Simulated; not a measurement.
**Habitual settings against a tight run: ZnCdO₂ (P1, 4 atoms in the cell)**

Self-consistent single point.

```xyz
4
Lattice="3.4464 0.0000 0.0000 -1.7232 2.9847 0.0000 0.0000 0.0000 5.7053" Properties=species:S:1:pos:R:3 pbc="T T T"
Zn     0.0535     0.0233     5.6766
Cd     1.7003     1.0319     2.8102
O      1.7717     1.0329     0.4754
O     -0.0790    -0.0983     3.7948
```

Computed with PBEsol, harder PAW files (source: dft) made with PBE (plane waves).

Base settings: basis.ecutwfc = 930 eV; kpoints.mp_grid.grid = 8 8 4; kpoints.mp_grid.shift = 0.5 0.5 0.5; hamiltonian.xc = pbesol; hamiltonian.pseudopotentials = {kind: paw, source: dft}; scf.occupations.method = gaussian; scf.occupations.width = 0.136 eV.

Tight run (finer mesh or higher cutoff; not a proven limit): basis.ecutwfc: 930 eV → 1300 eV; kpoints.mp_grid.grid: 8 8 4 → 11 11 6; scf.convergence.dr2_threshold: default (1e-07 eV) → 1e-09 eV. It gave pressure -5.75 GPa; largest force (vector length) 1.503 eV/Å.

Quick runs, as changes from the base:
- A: the base itself
- B: basis.ecutwfc: 930 eV → 650 eV; kpoints.mp_grid.grid: 8 8 4 → 8 8 8; scf.occupations.method: gaussian → methfessel_paxton; scf.occupations.width: 0.136 eV → 0.5 eV
- C: basis.ecutwfc: 930 eV → 465 eV; kpoints.mp_grid.grid: 8 8 4 → 2 2 2; hamiltonian.xc: pbesol → lda; scf.occupations.method: gaussian → cold; scf.occupations.width: 0.136 eV → 0.272 eV [LDA (PW92)]
- D: kpoints.mp_grid.grid: 8 8 4 → 4 4 4; scf.occupations.method: gaussian → methfessel_paxton; scf.occupations.width: 0.136 eV → 0.272 eV
- E: basis.ecutwfc: 930 eV → 465 eV; kpoints.mp_grid.grid: 8 8 4 → 8 8 8; scf.occupations.method: gaussian → fermi_dirac
- F: basis.ecutwfc: 930 eV → 560 eV; kpoints.mp_grid.grid: 8 8 4 → 3 3 3; scf.occupations.method: gaussian → methfessel_paxton; scf.occupations.width: 0.136 eV → 0.2 eV; scf.convergence.dr2_threshold: default (1e-07 eV) → 0.001 eV
- G: kpoints.mp_grid.grid: 8 8 4 → 3 3 3; hamiltonian.xc: pbesol → b3lyp [B3LYP]
- H: kpoints.mp_grid.grid: 8 8 4 → 3 3 3; hamiltonian.xc: pbesol → hse06 [HSE06]

Energies are extrapolated to zero smearing width, which holds to low order in the width alone.

Dashes: energy of C, G, H, another energy zero; time of C, D, F, under 30 s; count of G, H, another kind of functional, whose work the count does not hold.

† marks runs with another functional, U, potentials or spin treatment: their distance from the tight run is not a convergence error alone.

The count of work is k-points × plane waves × bands × iterations; it is no time. Core times come from one kind of shared machine and are given to one figure; runs under 30 s give none.

Pressures in the table are the program's without its Pulay estimate, at a fixed set of plane waves; the tight run's value above holds the estimate.

The starting cell comes from a database of computed structures (which also holds hypothetical and non-ambient phases and stackings), without a prior relaxation at this level. Its atoms were displaced at random from the sites of space group no. 156. In the base run, with a pressure of about -6 GPa the cell is away from its equilibrium volume at this level. In the base run, forces exceed 1 eV/Å.

```csv
run,energy less tight (meV/atom),pressure less tight (GPa),largest miss in a force vector (eV/Å),count of work / tight,core time / tight (rough)
A,0.2,0.00,0.001,0.18,0.2
B,31.0,-2.57,0.017,0.18,0.2
C†,–,-37.53,0.167,0.0018,–
D,-1.2,-0.01,0.007,0.045,–
E,580.9,-30.87,0.084,0.13,0.2
F,122.4,-8.37,0.032,0.0050,–
G†,–,4.66,0.351,–,0.8
H†,–,1.31,0.362,–,0.9
```

Among the runs at the tight run's level, the energy misses run from 0.2 to 580.9 meV/atom.

Keys are those of the program.
